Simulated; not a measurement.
Eight cases of bond dissociation energy of first-row species (electronic energies, kcal/mol), geometries: B3LYP-D3(BJ)/def2-TZVP. Functionals by the program in def2-TZVPD; columns hold the difference against the high level (AFQMC by cisd_afqmc): A = CCSD(T)/CBS(cc-pVQZ,cc-pV5Z) + [CCSDT(Q) - CCSD(T)]/cc-pVTZ + [CCSDTQ - CCSDT(Q)]/cc-pVDZ + core + X2C; B = CCSD(T)/CBS(cc-pVTZ,cc-pVQZ) + [CCSDT(Q) - CCSD(T)]/cc-pVDZ; C = CCSD(T)/CBS(cc-pVTZ,cc-pVQZ) + [CCSDT(Q) - CCSD(T)]/cc-pVDZ + core + X2C; D = CCSD(T)/CBS(cc-pVTZ,cc-pVQZ) + [CCSDT(Q) - CCSD(T)]/cc-pVTZ + core + X2C. The cases were drawn at random from those of this class that have a high level and all functionals, leaving out states under which another spin lies or may lie. Left out are anions, K, Ca, elements past Kr, ionisation of Li, Na and Mg, pi-pi* triplets of linear molecules and other triplets made from a closed-shell parent. Runs that doubt their state, and full CI more than 15 mEh from coupled cluster, are set aside; a case stays where another high level and all functionals remain. AFQMC serves as high level only in triple zeta or larger, with a steady walk, a bar under 0.8 kcal/mol and agreement with other high levels or trials where they ran; where none ran, an unstable determinant or (outside 3d species) a high T1 diagnostic also bars it, so strongly correlated cases are thinned. No case was kept or dropped by the size of a functional's miss. Each difference is the functional minus the high level; affinities count positive where energy is released, gaps as the second state minus the first. Open shells are spin-unrestricted; no spin-orbit coupling. Correlated methods leave the cores frozen. Rows without X2C or -DK are non-relativistic. CBS(X,Y): correlation extrapolated as X^-3, Hartree-Fock from the larger set (Q,5: extrapolated as (X+1)exp(-9√X)). A bracket is a step between two methods taken in the basis named. The functionals are non-relativistic, so their misses hold any scalar relativity. Double hybrids freeze cores in their MP2 part. '+ core + X2C': CCSD(T) terms for core correlation (cc-pwCVTZ) and scalar relativity (cc-pVTZ-DK). For partners of very few electrons the exact lower level stands in for a higher one. The restricted determinant of C4H6 (C=CC=C, singlet) is unstable towards broken spin symmetry in at least one set run. The UHF reference of CHO2 ([O]C=O, doublet) is spin-contaminated (<S^2> up to 0.04 over the pure value in the sets run). The UHF reference of C2H3 ([CH]=C, doublet) is spin-contaminated (<S^2> up to 0.19 over the pure value in the sets run). The UHF reference of C2H2F ([H]/[C]=C/F, doublet) is spin-contaminated (<S^2> up to 0.18 over the pure value in the sets run). The UHF reference of C2H3O ([CH2]C=O, doublet) is spin-contaminated (<S^2> up to 0.18 over the pure value in the sets run). The UHF reference of C2HO (C#C[O], doublet) is spin-contaminated (<S^2> up to 0.07 over the pure value in the sets run). The determinant of CHO2 ([O]C=O, doublet) is a saddle point of the SCF energy; a lower one exists, which strains HF and MP2.

```
case                                                                                                 level  value
---------------------------------------------------------------------------------------------------  -----  -----
C2H4O2 (methyl formate, SMILES COC=O) → CHO2 (SMILES [O]C=O, doublet) + CH3 (SMILES [CH3], doublet)      B   98.0
C2H4O2 (methyl formate, SMILES COC=O) → CHO (SMILES [CH]=O, doublet) + CH3O (SMILES C[O], doublet)       C  107.3
C4H6 (SMILES C=CC=C) → 2 C2H3 (SMILES [CH]=C, doublet)                                                   C  121.5
C3H5F (SMILES C(/C)=C/F) → CH3 (SMILES [CH3], doublet) + C2H2F (SMILES C(=[C]\[H])/F, doublet)           C  111.6
C3H6O (SMILES CCC=O) → CH3 (SMILES [CH3], doublet) + C2H3O (SMILES [CH2]C=O, doublet)                    C   89.9
C2H2O (SMILES C#CO) → C2HO (SMILES C#C[O], doublet) + H (doublet)                                        D   79.1
H3BO (borinic acid, SMILES BO) → H2BO (SMILES B[O], doublet) + H (doublet)                               A  109.2
C3H6 (SMILES C1CC1) → C3H5 (SMILES [CH]1CC1, doublet) + H (doublet)                                      C  116.4
```

Problem. Predict the difference of PBE, B3LYP, B2PLYP for each case and sum up.

Solution. 
```json
[
 {"case": "C2H4O2 (methyl formate, SMILES COC=O) → CHO2 (SMILES [O]C=O, doublet) + CH3 (SMILES [CH3], doublet)", "PBE": "-12.4", "B3LYP": "-9.5", "B2PLYP": "-3.3"},
 {"case": "C2H4O2 (methyl formate, SMILES COC=O) → CHO (SMILES [CH]=O, doublet) + CH3O (SMILES C[O], doublet)", "PBE": "-4.4", "B3LYP": "-9.2", "B2PLYP": "-4.9"},
 {"case": "C4H6 (SMILES C=CC=C) → 2 C2H3 (SMILES [CH]=C, doublet)", "PBE": "-2.7", "B3LYP": "-6.5", "B2PLYP": "-2.7"},
 {"case": "C3H5F (SMILES C(/C)=C/F) → CH3 (SMILES [CH3], doublet) + C2H2F (SMILES C(=[C]\\[H])/F, doublet)", "PBE": "-2.2", "B3LYP": "-6.6", "B2PLYP": "-3.5"},
 {"case": "C3H6O (SMILES CCC=O) → CH3 (SMILES [CH3], doublet) + C2H3O (SMILES [CH2]C=O, doublet)", "PBE": "-3.6", "B3LYP": "-8.8", "B2PLYP": "-4.1"},
 {"case": "C2H2O (SMILES C#CO) → C2HO (SMILES C#C[O], doublet) + H (doublet)", "PBE": "-9.9", "B3LYP": "-6.7", "B2PLYP": "-5.4"},
 {"case": "H3BO (borinic acid, SMILES BO) → H2BO (SMILES B[O], doublet) + H (doublet)", "PBE": "-10.4", "B3LYP": "-6.5", "B2PLYP": "-3.3"},
 {"case": "C3H6 (SMILES C1CC1) → C3H5 (SMILES [CH]1CC1, doublet) + H (doublet)", "PBE": "-5.6", "B3LYP": "-3.4", "B2PLYP": "-3.0"}
]
```
PBE: mean -6.4, mean absolute 6.4, median absolute 5.0, largest -12.4; B3LYP: mean -7.2, mean absolute 7.2, median absolute 6.6, largest -9.5; B2PLYP: mean -3.8, mean absolute 3.8, median absolute 3.4, largest -5.4 kcal/mol. PBE lies above in 0 and below in 8 of the eight.
